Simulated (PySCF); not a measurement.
Gas-phase reaction: 2 AlH2Cl → 2 Al + 2 H2 + Cl2

Method: PySCF energies plus ideal-gas RRHO corrections (1 bar). † marks an energy on the PBE0/def2-TZVP geometry and frequencies. Open shells (unrestricted): Al (multiplicity 2); the rest are closed-shell singlets. Spin-orbit splitting is ignored; it lowers the true energy and changes the entropy of Al. AlH2Cl: computed as isolated molecules; such fragments, hydroxides, amides, oligomers or adducts are transient or little studied in the gas.

PBE/def2-TZVP† gives ΔH°(298 K) = 856 kJ.

Problem. What do HF/def2-TZVP†, PBE0/def2-SVP†, ωB97M-V/def2-TZVP† give?

Solution. HF/def2-TZVP†: 856 kJ; PBE0/def2-SVP†: 932 kJ; ωB97M-V/def2-TZVP†: 915 kJ. For scale, ΔH°(298 K) is 856 kJ at this level, 915 kJ at ωB97M-V/def2-TZVP†, and runs from 832 to 1481 kJ over the 20 levels computed.
